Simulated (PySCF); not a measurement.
Gas-phase reaction: 2 SiF(OH)3 ⇌ 2 SiH2F + O2 + 2 HO2

Method: PySCF energies plus ideal-gas RRHO corrections (1 bar). † marks an energy on the PBE0/def2-TZVP geometry and frequencies. MP2 and CCSD(T) freeze the core. Open shells (unrestricted): SiH2F (multiplicity 2), O2 (multiplicity 3), HO2 (multiplicity 2); the rest are closed-shell singlets. B3LYP is the form with VWN-RPA correlation. SiF(OH)3, SiH2F: computed as isolated molecules; such fragments, hydroxides, amides, oligomers or adducts are transient or little studied in the gas. MP2 isn't extrapolated to the basis-set limit. CCSD(T) isn't extrapolated to the basis-set limit.

BLYP/def2-TZVP† gives ΔH°(298 K) = 2185 kJ.

Problem. What do MP2/def2-TZVPP†, CCSD(T)/def2-SVP†, B3LYP/def2-TZVP† give?

Solution. MP2/def2-TZVPP†: 2579 kJ; CCSD(T)/def2-SVP†: 2239 kJ; B3LYP/def2-TZVP†: 2292 kJ. For scale, ΔH°(298 K) is 2185 kJ at this level, 2420 kJ at ωB97M-V/def2-TZVP†, and runs from 2075 to 2616 kJ over the 20 levels computed.
